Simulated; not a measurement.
Slip on {111} along 1/2<112> across rock salt crystals. Tilted periodic cells with one fault, atoms relaxed along the normal alone, height of the stack held; peaks read from 12 or 18 points a line.

Candidates: CaO (rock salt), cut in the gap of 1.39 Å; KCl (rock salt), cut in the gap of 1.84 Å; LiCl (rock salt), cut in the gap of 1.49 Å; SrO (rock salt), cut in the gap of 1.50 Å. Spin-orbit coupling is left out.

Rank these by highest fault energy (lowest first), as PBE gives it.

LiCl (rock salt), cut in the gap of 1.49 Å (0.34 J/m²), KCl (rock salt), cut in the gap of 1.84 Å (0.47 J/m²), SrO (rock salt), cut in the gap of 1.50 Å (1.4 J/m²), CaO (rock salt), cut in the gap of 1.39 Å (1.9 J/m²)
